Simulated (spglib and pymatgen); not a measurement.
The cell below is in an arbitrary setting: basis, origin, orientation and order of atoms are not standard.

```
Sm5Ga3
1.0
    3.88140     3.88140    -7.21788
    3.88140    -3.88140     7.21788
   -3.88140    -3.88140    -7.21788
Ga Sm
6 10
Direct
  0.32438   0.62130   0.58500
  0.19232   0.12130   0.71706
  0.82438   0.62130   0.08500
  0.69232   0.35718   0.45294
  0.95644   0.12130   0.95294
  0.45644   0.88542   0.21706
  0.09935   0.46746   0.85997
  0.25319   0.12130   0.35997
  0.59935   0.12130   0.01381
  0.07438   0.62130   0.33500
  0.75319   0.77514   0.51381
  0.57438   0.62130   0.83500
  0.89557   0.12130   0.31003
  0.39557   0.46746   0.15619
  0.04941   0.77514   0.81003
  0.54941   0.12130   0.65619
```

Find the space group, the conventional cell and the occupied Wyckoff positions.

Tetragonal, point group 4/mmm, Pearson symbol tI32; the primitive cell holds 16 atoms. Sites, in one of the equivalent choices of origin:

Space group I4/mcm (No. 140); a = 7.763 Å, b = 7.763 Å, c = 14.436 Å, α = 90.00°, β = 90.00°, γ = 90.00°

```json
[
 {"atom": "Sm", "site": "4c", "symmetry": "4/m..", "x": "0.0000", "y": "0.0000", "z": "0.0000"},
 {"atom": "Sm", "site": "16l", "symmetry": "..m", "x": "0.1731", "y": "0.3269", "z": "0.1481"},
 {"atom": "Ga", "site": "4a", "symmetry": "422", "x": "0.0000", "y": "0.0000", "z": "0.2500"},
 {"atom": "Ga", "site": "8h", "symmetry": "m.2m", "x": "0.3821", "y": "0.1179", "z": "0.0000"}
]
```

The structure is the DFT-relaxed one (GGA, GGA+U or r2SCAN) of Materials Project entry mp-1105942. Analysis: spglib and pymatgen, 0.01 Å.
